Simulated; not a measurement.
Relaxation of C2B3 (start arrangement: trigonal bipyramid, atoms in the order C-B-B-B-C). Method: PBE0-D3(BJ)/def2-TZVP, unrestricted.

Input for the program:
```yaml
crystal:
  periodic: [false, false, false]
  atoms:
    - { symbol: C, position_ang: [0.9579, 0.0, 0.0] }
    - { symbol: B, position_ang: [-0.4789, 0.8296, 0.0] }
    - { symbol: B, position_ang: [-0.4789, -0.8296, 0.0] }
    - { symbol: B, position_ang: [0.0, 0.0, 1.3605] }
    - { symbol: C, position_ang: [0.0, 0.0, -1.3605] }
basis:
  gaussian: { orbitals: def2-TZVP }
hamiltonian:
  xc: pbe0
  dispersion: d3bj
magnetization:
  spin_polarized: true
  initial_magnetization: 1
relax:
  f_tol: 0.004
  max_steps: 150
  escape_saddle: false
```

Output:

```
[...]
these checks for a lower state are left out or cut short: starts, cluster_reference, orbital_swaps, neighbouring_geometries, increment
integrals: 0.05 GiB planned
867 factors; their error is unknown
mean field: 0.73 GiB planned
mean field evaluation 288: about -4086.4048 eV, gradient 3.9e0 eV
mean field -4086.52317677 eV, -150.1769568015 hartree, gradient 3.3e-6 eV, S^2 1.872098; 1 other end points of the search recorded, 0 dependent functions left out
the calculation of the forces begins
reference -4086.52320558 eV, -150.1769578601 hartree; 14, 13 occupied and 141, 142 virtual orbitals, 867 factors
relax step   2: F+E_penalty+E_count = -4086.60553922 eV  Δ(F+E_penalty+E_count) = -5.854e-1 eV  max|allowed force component| = 5.299e0 eV/Å  Δτ_max = 0.0715 Å  (156 SCF iters, accepted)
these checks for a lower state are left out or cut short: starts, cluster_reference, orbital_swaps, neighbouring_geometries, increment
integrals: 0.05 GiB planned
867 factors; their error is unknown
mean field: 0.73 GiB planned
mean field -4087.17013358 eV, -150.2007320256 hartree, gradient 2.3e-5 eV, S^2 1.896777; 1 other end points of the search recorded, 0 dependent functions left out
the calculation of the forces begins
reference -4087.17016231 eV, -150.2007330816 hartree; 14, 13 occupied and 141, 142 virtual orbitals, 867 factors
relax step   3: F+E_penalty+E_count = -4087.25285400 eV  Δ(F+E_penalty+E_count) = -6.473e-1 eV  max|allowed force component| = 2.434e0 eV/Å  Δτ_max = 0.0837 Å  (123 SCF iters, accepted)
these checks for a lower state are left out or cut short: starts, cluster_reference, orbital_swaps, neighbouring_geometries, increment
integrals: 0.05 GiB planned
867 factors; their error is unknown
mean field: 0.73 GiB planned
mean field evaluation 320: about -4087.3891 eV, gradient 3.5e-4 eV
mean field -4087.38912409 eV, -150.2087797786 hartree, gradient 2.2e-5 eV, S^2 1.917524; 1 other end points of the search recorded, 0 dependent functions left out
the calculation of the forces begins
reference -4087.38915284 eV, -150.2087808351 hartree; 14, 13 occupied and 141, 142 virtual orbitals, 867 factors
relax step   4: F+E_penalty+E_count = -4087.47289870 eV  Δ(F+E_penalty+E_count) = -2.200e-1 eV  max|allowed force component| = 5.960e-1 eV/Å  Δτ_max = 0.0816 Å  (109 SCF iters, accepted)
these checks for a lower state are left out or cut short: starts, cluster_reference, orbital_swaps, neighbouring_geometries, increment
integrals: 0.05 GiB planned
867 factors; their error is unknown
mean field: 0.73 GiB planned
mean field -4087.40551232 eV, -150.2093820349 hartree, gradient 2.1e-5 eV, S^2 1.915030; 1 other end points of the search recorded, 0 dependent functions left out
the calculation of the forces begins
reference -4087.40554116 eV, -150.2093830947 hartree; 14, 13 occupied and 141, 142 virtual orbitals, 867 factors
relax step   5: F+E_penalty+E_count = -4087.49064598 eV  Δ(F+E_penalty+E_count) = -1.775e-2 eV  max|allowed force component| = 4.236e-1 eV/Å  Δτ_max = 0.0344 Å  (101 SCF iters, accepted)
these checks for a lower state are left out or cut short: starts, cluster_reference, orbital_swaps, neighbouring_geometries, increment
integrals: 0.05 GiB planned
867 factors; their error is unknown
mean field: 0.73 GiB planned
mean field evaluation 352: about -4087.4067 eV, gradient 2.2e-2 eV
mean field -4087.41578265 eV, -150.2097594625 hartree, gradient 1.6e-5 eV, S^2 1.917670; 1 other end points of the search recorded, 0 dependent functions left out
the calculation of the forces begins
reference -4087.41581148 eV, -150.2097605218 hartree; 14, 13 occupied and 141, 142 virtual orbitals, 867 factors
relax step   6: F+E_penalty+E_count = -4087.50084852 eV  Δ(F+E_penalty+E_count) = -1.020e-2 eV  max|allowed force component| = 2.082e-1 eV/Å  Δτ_max = 0.0148 Å  (107 SCF iters, accepted)
these checks for a lower state are left out or cut short: starts, cluster_reference, orbital_swaps, neighbouring_geometries, increment
integrals: 0.05 GiB planned
867 factors; their error is unknown
mean field: 0.73 GiB planned
mean field evaluation 384: about -4086.7920 eV, gradient 4.5e-3 eV
mean field -4087.42126669 eV, -150.2099609973 hartree, gradient 1.6e-5 eV, S^2 1.918879; 1 other end points of the search recorded, 0 dependent functions left out
the calculation of the forces begins
reference -4087.42129550 eV, -150.2099620558 hartree; 14, 13 occupied and 141, 142 virtual orbitals, 867 factors
relax step   7: F+E_penalty+E_count = -4087.50629497 eV  Δ(F+E_penalty+E_count) = -5.446e-3 eV  max|allowed force component| = 8.932e-2 eV/Å  Δτ_max = 0.0146 Å  (106 SCF iters, accepted)
these checks for a lower state are left out or cut short: starts, cluster_reference, orbital_swaps, neighbouring_geometries, increment
integrals: 0.05 GiB planned
867 factors; their error is unknown
mean field: 0.73 GiB planned
mean field -4087.42181436 eV, -150.2099811236 hartree, gradient 1.8e-5 eV, S^2 1.920410; 1 other end points of the search recorded, 0 dependent functions left out
the calculation of the forces begins
reference -4087.42184316 eV, -150.2099821821 hartree; 14, 13 occupied and 141, 142 virtual orbitals, 867 factors
relax step   8: F+E_penalty+E_count = -4087.50687384 eV  Δ(F+E_penalty+E_count) = -5.789e-4 eV  max|allowed force component| = 2.064e-2 eV/Å  Δτ_max = 0.0069 Å  (103 SCF iters, accepted)
these checks for a lower state are left out or cut short: starts, cluster_reference, orbital_swaps, neighbouring_geometries, increment
integrals: 0.05 GiB planned
867 factors; their error is unknown
mean field: 0.73 GiB planned
mean field -4087.42183031 eV, -150.2099817097 hartree, gradient 1.9e-5 eV, S^2 1.920291; 1 other end points of the search recorded, 0 dependent functions left out
the calculation of the forces begins
reference -4087.42185911 eV, -150.2099827683 hartree; 14, 13 occupied and 141, 142 virtual orbitals, 867 factors
relax step   9: F+E_penalty+E_count = -4087.50688663 eV  Δ(F+E_penalty+E_count) = -1.279e-5 eV  max|allowed force component| = 6.970e-3 eV/Å  Δτ_max = 0.0010 Å  (107 SCF iters, accepted)
these checks for a lower state are left out or cut short: starts, cluster_reference, orbital_swaps, neighbouring_geometries, increment
integrals: 0.05 GiB planned
867 factors; their error is unknown
mean field: 0.73 GiB planned
mean field evaluation 416: about -4087.4218 eV, gradient 3.9e-2 eV
mean field -4087.42183549 eV, -150.2099819002 hartree, gradient 2.1e-5 eV, S^2 1.920235; 1 other end points of the search recorded, 0 dependent functions left out
the calculation of the forces begins
reference -4087.42186429 eV, -150.2099829587 hartree; 14, 13 occupied and 141, 142 virtual orbitals, 867 factors
relax step  10: F+E_penalty+E_count = -4087.50688938 eV  Δ(F+E_penalty+E_count) = -2.743e-6 eV  max|allowed force component| = 7.735e-3 eV/Å  Δτ_max = 0.0005 Å  (96 SCF iters, accepted)
these checks for a lower state are left out or cut short: starts, cluster_reference, orbital_swaps, neighbouring_geometries, increment
integrals: 0.05 GiB planned
867 factors; their error is unknown
mean field: 0.73 GiB planned
mean field -4087.42183629 eV, -150.2099819296 hartree, gradient 4.6e-5 eV, S^2 1.920301; 1 other end points of the search recorded, 0 dependent functions left out
the calculation of the forces begins
reference -4087.42186509 eV, -150.2099829882 hartree; 14, 13 occupied and 141, 142 virtual orbitals, 867 factors
relax step  11: F+E_penalty+E_count = -4087.50689021 eV  Δ(F+E_penalty+E_count) = -8.302e-7 eV  max|allowed force component| = 2.588e-3 eV/Å  Δτ_max = 0.0002 Å  (88 SCF iters, accepted)
integrals: 0.05 GiB planned
867 factors; their error is unknown
mean field: 0.73 GiB planned
mean field evaluation 448: about -4073.8361 eV, gradient 4.8e1 eV
mean field evaluation 480: about -4075.1974 eV, gradient 4.4e1 eV
mean field evaluation 512: about -4081.7333 eV, gradient 2.8e1 eV
mean field evaluation 544: about -4086.8772 eV, gradient 3.7e0 eV
mean field -4087.42183629 eV, -150.2099819296 hartree, gradient 4.6e-5 eV, S^2 1.920301; 10 other end points of the search recorded, 0 dependent functions left out
the calculation of the forces begins
reference -4087.42186509 eV, -150.2099829882 hartree; 14, 13 occupied and 141, 142 virtual orbitals, 867 factors
Total energy: -4087.50691901 eV, -150.2131086619 hartree
Atom 0 at     0.941423    -0.000205    -0.060622 Å, force     0.002332    -0.000435     0.000942 eV/Å
Atom 1 at    -0.510735     0.958555    -0.000681 Å, force    -0.000611     0.000939     0.000576 eV/Å
Atom 2 at    -0.511258    -0.958260    -0.001309 Å, force    -0.000560    -0.001575    -0.000064 eV/Å
Atom 3 at     0.013196    -0.000455     1.202650 Å, force    -0.000307     0.000770     0.001134 eV/Å
Atom 4 at     0.067474     0.000366    -1.140038 Å, force    -0.000855     0.000301    -0.002588 eV/Å
Dipole moment:     0.070564    -0.000062     0.100655 e Å
```

Vibrations at the relaxed geometry, end of the output:

```
integrals: 0.05 GiB planned
867 factors; their error is unknown
mean field: 0.73 GiB planned
mean field -4087.42169110 eV, -150.2099765941 hartree, gradient 1.6e-6 eV, S^2 1.920038; 0 other end points of the search recorded, 0 dependent functions left out
the calculation of the forces begins
reference -4087.42171993 eV, -150.2099776536 hartree; 14, 13 occupied and 141, 142 virtual orbitals, 867 factors
Total energy: -4087.50690793 eV, -150.2131082548 hartree
Atom 0 at     0.941423    -0.000206    -0.060622 Å, force     0.002155    -0.000427     0.000937 eV/Å
Atom 1 at    -0.510735     0.958555    -0.000681 Å, force    -0.000669     0.000960     0.000615 eV/Å
Atom 2 at    -0.511258    -0.958260    -0.001309 Å, force    -0.000626    -0.001606    -0.000026 eV/Å
Atom 3 at     0.013196    -0.000455     1.202650 Å, force    -0.000180     0.000772     0.000885 eV/Å
Atom 4 at     0.067474     0.000366    -1.140038 Å, force    -0.000681     0.000301    -0.002412 eV/Å
Dipole moment:     0.070562    -0.000061     0.100653 e Å
Vibrations: 438.32 508.50 573.05 608.21 624.19 786.53 821.72 1038.49 1256.76 cm⁻¹, zero-point energy 0.412606 eV
```

Outcome: the network of the start is kept, and the end is three-dimensional, 9 bonds (1 B with 3 neighbours, 2 B with 4 neighbours, 1 C with 3 neighbours, 1 C with 4 neighbours); minimum. <S²> is 1.92 against 0.75 for a pure state, so the energy is that of a mixture of spin states. The multiplicity was held at 2; other spin states were not compared, and one may lie lower. Another start of this set ends 63.6 kcal/mol lower at this level (planar, 7 bonds (1 B with 2 neighbours, 1 B with 3 neighbours, 1 B with 4 neighbours, 1 C with 2 neighbours, 1 C with 3 neighbours); Cs). Bonds are judged by distance (1.2 times the sum of covalent radii, 1.32 for bridging hydrogen, 1.5 where pieces are held stiffly; atoms across a flat four-ring of two O, N, S or halogen bridges, and doubly bridged s-block atoms, are not joined).
